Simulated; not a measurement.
MgSe (rock salt), cell Mg32Se32, started from the crystal [in the run: it stayed crystalline; mean temperature 794 K (target 780 K)]; MD at a mean temperature of 794 K and a mean pressure of 0.1 GPa, 3.9 ps sampled (in preparation the cell's shape was held), k-points: Γ only, no spin polarisation or spin-orbit coupling.

Prepared at the same level. On the run's last frame a denser k-mesh moved the forces by 0.035 eV/Å rms, the static pressure by -0.25 GPa and the free energy by -23 meV/atom, which is about how far such values are converged. Warnings of the run: datasets by core, stress scf threshold loose, symmetry auto disabled.

Question: What first peak of g(Mg-Se); coordination of Se (bonds up to Mg-Se 3.90 Å) does PBE, large-core Se give?

Answer: 
The first peak of g(Mg-Se) is 2.71 Å, height 5.5 and the coordination of Se (bonds up to Mg-Se 3.90 Å) is 6.00 (6-fold 100 %).
